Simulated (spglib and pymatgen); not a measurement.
Input:

```yaml
crystal:
  lattice:
    - [1.96511, 1.13456, 6.41726]
    - [-1.96511, 1.13456, 6.41726]
    - [0.00000, -2.26911, 6.41726]
  atoms:
    - { symbol: Ga, position: [0.00244, 0.00244, 0.00244] }
    - { symbol: Ga, position: [0.49751, 0.49751, 0.49751] }
    - { symbol: P, position: [0.37498, 0.37498, 0.37498] }
    - { symbol: As, position: [0.87507, 0.87507, 0.87507] }
```

Task: What is the symmetry of this crystal? Give space group, standard cell and sites.

Result: Trigonal, point group 3m, Pearson symbol hR4; the primitive cell holds 4 atoms. Sites, in one of the equivalent choices of origin:

Space group R3m, hexagonal axes (No. 160); a = b = 3.9302 Å, c = 19.2518 Å, α = β = 90.00°, γ = 120.00°

| atom | site | symmetry | x | y | z |
|---|---|---|---|---|---|
| Ga | 3a | 3m | 0.0000 | 0.0000 | 0.9976 |
| Ga | 3a | 3m | 0.0000 | 0.0000 | 0.5025 |
| P | 3a | 3m | 0.0000 | 0.0000 | 0.6250 |
| As | 3a | 3m | 0.0000 | 0.0000 | 0.1249 |

Structure: Materials Project mp-1224789, relaxed with DFT. Worked out with spglib and pymatgen to 0.01 Å.
